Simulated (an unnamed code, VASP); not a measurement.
## Cross-check of Ta2NCl2 (Ta2NCl2 MXene bilayer, AA) between VASP and the unnamed code

One calculation is typed for both programs; each brings its own data sets. How far apart do they land? The structure shown is the end of the unnamed-code relaxation below.

Method: plane waves, with VASP 6.6.1 beside it; PBE with D3(BJ), in the unnamed code.

### Step 1. Starting point

The cell holds 10 atoms: 4 Cl, 4 Ta and 2 N. Its edges and angles: a = 3.044 Å, b = 3.044 Å, c = 61.418 Å, α = 90.0°, β = 90.0°, γ = 120.0°. Vacuum lies along c.

### Step 2. The unnamed code: relaxation, PBE with D3(BJ)

The unnamed code runs on its default PAW (the set named soft_2) files.

This run makes the geometry at which the two programs are then compared.

The input, input.yaml:

```yaml
crystal:
  lattice:
    - [3.15458, 0.0, 0.0]
    - [-1.57729, 2.7319464183, 0.0]
    - [0.0, 0.0, 61.4179004546]
  atoms:
    - { symbol: Cl, position: [0.3333333333, 0.6666666667, 0.3761118473] }
    - { symbol: Ta, position: [0.6666666667, 0.3333333333, 0.4051711587], spin: 1.0 }
    - { symbol: "N", position: [0.0, 0.0, 0.4254374526] }
    - { symbol: Ta, position: [0.3333333333, 0.6666666667, 0.4457037465], spin: 1.0 }
    - { symbol: Cl, position: [0.6666666667, 0.3333333333, 0.4747630579] }
    - { symbol: Cl, position: [0.3333333333, 0.6666666667, 0.5252369421] }
    - { symbol: Ta, position: [0.6666666667, 0.3333333333, 0.5542962535], spin: -1.0 }
    - { symbol: "N", position: [0.0, 0.0, 0.5745625474] }
    - { symbol: Ta, position: [0.3333333333, 0.6666666667, 0.5948288413], spin: -1.0 }
    - { symbol: Cl, position: [0.6666666667, 0.3333333333, 0.6238881527] }
  periodic: [true, true, false]
magnetization:
  spin_polarized: true
kpoints:
  mp_grid: { grid: [12, 12, 1] }
hamiltonian:
  xc: pbe
  dispersion: d3bj
scf:
  occupations: { method: fermi_dirac, width: 0.05 }
  convergence: { dr2_threshold: 1.0e-09 }
relax:
  f_tol: 0.004
  max_steps: 90
  cell: {}
output:
  write_potential: true
  write_density: true
  volumetric_format: npy
```

On the command line:

```
$ dft run input.yaml --threads 4 --pin off --max-ram 12288MiB --backend cpu --events-out ev --progress --plain --runs-dir out
```

Numbers of over 12 decimals in the logs are rounded to 6 here.

Output:

```text
Warning: relax.cell: scf.convergence.dr2_threshold = 1e-9 eV is looser than the 1.57246920014e-10 eV advised for a relaxation that steers and ends on the stress (1e-10 eV for each atom of the cell: 10, times the square of relax.cell.stress_2d_tol = 0.05 N/m over 25.2 Å (the atoms' height at the walk's start and 5 Å past either face), 1.983e-2 GPa, over a crystal's default 0.05). What an SCF threshold leaves in a stress goes as its square root, and in the free energy as the threshold itself, and one threshold admits the most on a small cell: [figures from the program's tests cut] Set scf.convergence.dr2_threshold to 1.57246920014e-10 eV or tighter. [rest of the remark cut]
Engine: dft, x86_64-unknown-linux-gnu
Pseudopotentials: kind: paw
Pseudopotential: Cl, paw, valence charge 7, recommended cutoff 420 eV (normal), Cl.paw
Pseudopotential: Ta, paw, valence charge 13, recommended cutoff 420 eV (normal), Ta.paw
Pseudopotential: N, paw, valence charge 5, recommended cutoff 420 eV (normal), N.paw
Functional definition: PBE
  parameter kappa = 0.804
  parameter beta = 0.066725
  exchange = pbe_x(kappa = kappa, mu = beta*pi^2/3)
  correlation = pbe_c(beta = beta)
Crystal: 10 atoms, lattice volume = 529.308 Å³
Basis set: ecut = 420 eV, 10213 PW (Γ), exchange–correlation on 48×48×864 points (8 copies of the dense FFT grid, shifted against one another)
Bands: 57, of which v1, the nominal top of the filled ones, is band 45 counted from 1 (44 counted from 0)
Symmetry: 6 space group operations
Space group: P3m1 (ITA 156), of the structure as read, at distance tolerance 8.1e-5 Å
Magnetic group: BNS 164.87 (UNI 1317), of the structure as read, at distance tolerance 8.1e-5 Å
k-points: 19 of 144 (time reversal used)
Non-local potential: Cl, projectors of the file, l = 0: 2, l = 1: 2, l = 2: 2
Non-local potential: Ta, projectors of the file, l = 0: 3, l = 1: 2, l = 2: 2, l = 3: 1
Non-local potential: N, projectors of the file, l = 0: 2, l = 1: 2, l = 2: 1
PAW form: soft (Blöchl's): semilocal exchange-correlation on the pseudo side does not see the compensation charge
PAW one-centre angular grid: Cl, 110 points (default); XC on 64 Gauss nodes
PAW one-centre angular grid: Ta, 590 points (default); XC on 64 Gauss nodes
PAW one-centre angular grid: N, 110 points (default); XC on 64 Gauss nodes
Initial density: superposition of atomic densities (neutral atoms: chi_scale 0, normalization atom)
Starting moments: Σ|m| = 4 μB on 4 of 10 sites
Starting magnetic order: antiferromagnet; an inversion exchanges its spin sublattices: spin-degenerate at every k-point
Initial wavefunctions: pseudopotential atomic-orbital guess
Functional: x = pbe(κ = 0.804, μ = 0.219515), c = pbe(β = 0.066725)
SCF iter   1: F=—  HF=-44830.356374 eV  |F-HF|=—  |Δ(HF+E_count)|=         —  Δρ=2.58e-2 (↑2.58e-2 ↓2.58e-2)  dr2=2.60e1  dr2_m=1.97e-1  M=-0.000 μB ∫|m|=2.037 μB  β_m=0.30  ethr=3.10e-3  ⟨swp⟩=12.6  Hψ=14889  notcnv=0  defer=18
Mixer restart at iter 1: flushing history
preconditioner: auto → LDOS  [metal: Δε(μ)=0.052 eV  Ē_g=10.410 eV  σ=0.050 eV  W_gap=0.24  n_scr=38 (ndim 8)  ℏωp=12.3 eV  f_vac=0.696  D(μ)=6.78/eV (n_scr^D=28)]
spin=Collinear: LDOS preconditioning applied to the charge; magnetization (m = ρ↑ − ρ↓) channel mixes plain (no charge-response kernel on spin).
SCF iter   2: F=—  HF=-44828.502594 eV  |F-HF|=—  |Δ(HF+E_count)|=    1.85e0  Δρ=2.03e-2 (↑2.03e-2 ↓2.03e-2)  dr2=1.61e1  dr2_m=1.24e-1  M=0.000 μB ∫|m|=1.765 μB  β_m=0.65  ethr=3.10e-3  ⟨swp⟩=3.6  Hψ=3803  notcnv=0  defer=110
SCF iter   3: F=—  HF=-44825.670307 eV  |F-HF|=—  |Δ(HF+E_count)|=    2.83e0  Δρ=3.16e-3 (↑3.15e-3 ↓3.16e-3)  dr2=2.62e-1  dr2_m=7.23e-3  M=0.000 μB ∫|m|=0.790 μB  β_m=0.62  ethr=3.10e-3  ⟨swp⟩=5.8  Hψ=6301  notcnv=0  defer=109
SCF iter   4: F=—  HF=-44825.734785 eV  |F-HF|=—  |Δ(HF+E_count)|=         —  Δρ=2.08e-3 (↑2.08e-3 ↓2.08e-3)  dr2=3.35e-2  dr2_m=1.17e-2  M=0.000 μB ∫|m|=0.367 μB  β_m=0.62  ethr=2.92e-4  ⟨swp⟩=5.2  Hψ=5241  notcnv=0  defer=78
SCF iter   5: F=—  HF=-44825.744721 eV  |F-HF|=—  |Δ(HF+E_count)|=   9.94e-3  Δρ=1.12e-3 (↑1.12e-3 ↓1.12e-3)  dr2=7.95e-3  dr2_m=4.89e-3  M=-0.000 μB ∫|m|=0.240 μB  β_m=0.81  ethr=3.72e-5  ⟨swp⟩=3.9  Hψ=5299  notcnv=0  defer=78
[...]
basis re-selected at this cell: Δ(F+E_penalty+E_count) = +1.516e-4 eV, ΔP = -0.002 N/m vs the last step (what re-selecting the basis moved, of the pressure what is left beyond the Pulay correction that the steps carried, after the strain that the cell walked since its last selection, with what the two solves' SCF thresholds leave and, on support functions, any second-order correction that the steps lacked; it is no m [...]
WARN: The output density's exchange-correlation potential varies sharply where the density is thin. Do not read a vacuum level from v_tot or v_xc, or from such a field of the output density. On a cell that repeats whose density bears no net charge and no dipole along the vacuum's axis use v_es (v_loc + v_h of the components); under efield.dipole_correction with no amplitude use v_es + v_field, which holds any externa [...]
SCF converged after 4 iterations
Magnetization: 0.0000 μB (45.0000 up, 45.0000 down)
Absolute magnetization: 0.0000 μB (∫|ρ↑−ρ↓|, with the PAW one-centre terms)
Spin contamination: 0.0000 ħ² per cell (⟨S²⟩ above its minimum at these occupations)
Per-site moments (μB) at R_I (Å): [(-3.8029535294701415e-8, 1.051950), (3.054329472294297e-7, 0.915934), (2.3485456220642886e-8, 0.915606), (-1.423369055220197e-7, 0.915606), (-1.2441558006329862e-9, 1.049945), (2.316006912451478e-9, 1.049945), (1.4044141234412208e-7, 0.915606), (-1.7093278962100605e-8, 0.915606), (-3.0735832496447266e-7, 0.915934), (3.849312998320841e-8, 1.051950)]
Free energy (F): -44826.017492 eV
Harris-Foulkes:  -44826.017492 eV  (|F-HF|=5.82e-11)
Internal energy: -44825.985571 eV  (E = F + TS)
E sigma→0 (E₀):  -44826.001531 eV
Entropy (-TS):   -0.031921 eV (-3.192 meV/atom)
Fermi energy:    -3.600842 eV
--- Per-component energies (eV) ---
  E_band       = -2192.384888
  E_kinetic    = 2388.702441
  E_local      = -862378.103714  (includes V_loc(G=0)·N_el)
  E_nonlocal   = 263.767351
  E_hartree    = 429738.844314
  E_xc         = -1428.249059
  E_vxc        = -1465.372061  (∫ρ·V_xc dr)
  E_paw        = -36479.039430  (= ΣΔE_a)
  E_vpaw       = -479.071842  (= ΣTr[D̂ρ^β])
  E_aug_tail   = 0.001142  (compensation charges beyond the density's cutoff)
  E_ewald      = 423071.756350
  E_disp       = -3.664967  (pairwise vdW)
  E_smearing   = -0.031921  (= −TS)
  E_closure    = -0.000000  (closes the sum)
  Σ components = -44826.017492   (vs F -44826.017492, Δ=0.00e0)
--- Forces (eV/Å), atoms counted from 1 ---
  atom   1  Cl     0.00000000    -0.00000000    -0.00111758
  atom   2  Ta    -0.00000000    -0.00000000    -0.00055377
  atom   3  N     -0.00000000     0.00000000     0.00069147
  atom   4  Ta     0.00000000     0.00000000    -0.00017173
  atom   5  Cl    -0.00000000     0.00000000     0.00116208
  atom   6  Cl     0.00000000    -0.00000000    -0.00116277
  atom   7  Ta    -0.00000000    -0.00000000     0.00017221
  atom   8  N      0.00000000     0.00000000    -0.00069229
  atom   9  Ta     0.00000000     0.00000000     0.00055327
  atom  10  Cl     0.00000000     0.00000000     0.00111825
  max |Σ_I F_I| component: 8.56e-7 eV/Å
--- 2D stress c σ (N/m, compression-positive) ---
        0.027132       0.000000       0.000000
        0.000000       0.027132       0.000000
        0.000000       0.000000       0.000000
  P = ½ c Tr σ = 0.0271 N/m
--- Band table (eV; the first three rows and the last of 38) ---
  k-point 0 ↑: bands = [... 41 lower, -6.4201, -4.3582, -4.3582, -4.3505, -4.3505, -3.7537, -3.7118, -2.8251, ... 8 higher]
  k-point 1 ↑: bands = [... 41 lower, -6.2452, -4.7542, -4.7289, -4.1751, -4.1670, -3.5678, -3.5060, -3.0653, ... 8 higher]
  k-point 2 ↑: bands = [... 41 lower, -6.1294, -5.2303, -5.1071, -3.6413, -3.6332, -3.5674, -3.4972, -3.4514, ... 8 higher]
  k-point 18 ↓: bands = [... 41 lower, -4.3681, -3.6285, -3.6285, -3.6193, -3.6193, -3.5751, -3.4002, -1.5358, ... 8 higher]
  the weakly bound empty levels are not read free of the cell's end (no_gap_told)
--- Relaxed structure (8 steps of the walk, 8 accepted, 2 SCFs on fresh bases) ---
  F+E_penalty+E_count = -44826.01749174 eV   max|allowed force component| = 1.163e-3 eV/Å   (the final SCF, on the basis selected at the relaxed cell)
  cell:  # Å, volume = 492.7088 Å³
    - [3.043563, 0.0, 0]
    - [-1.521782, 2.635803, 0]
    - [0, 0, 61.4179004546]
  atoms:
    - { symbol: Cl, position: [0.333333, 0.666667, 0.370791] }
    - { symbol: Ta, position: [0.666667, 0.333333, 0.400882] }
    - { symbol: N, position: [-3.535739209600717e-18, 0, 0.422984] }
    - { symbol: Ta, position: [0.333333, 0.666667, 0.445064] }
    - { symbol: Cl, position: [0.666667, 0.333333, 0.475046] }
    - { symbol: Cl, position: [0.333333, 0.666667, 0.524954] }
    - { symbol: Ta, position: [0.666667, 0.333333, 0.554936] }
    - { symbol: N, position: [3.535740156977035e-18, 0, 0.577016] }
    - { symbol: Ta, position: [0.333333, 0.666667, 0.599118] }
    - { symbol: Cl, position: [0.666667, 0.333333, 0.629209] }
```

Elapsed: 4.4 min, on 4 threads of Intel Xeon Platinum 8488C (Sapphire Rapids), shared host; peak memory 1.6 GiB.

In the SCF lines HF is the Harris–Foulkes energy and dr2 the Hartree energy of the density residual, in eV; the loop may stop once dr2 is under the threshold and the program's other checks hold. Hψ counts applications of the Hamiltonian.

(Continued in part 2 of 2.)

[Lines on the potential files, build, host, timing and source positions are cut from VASP's logs without a mark.]

[Logs are printed without paths, hosts, clocks, repeated set-up lines and the standing remarks that a program may print on its own settings, such as how far it seeks lower states.]

[Hosts, paths, dates, database ids (printed as entryN), source tags and the programs' standing remarks are cut or masked in the printed files.]

[VASP runs that did not converge can be left out without a line of their own.]
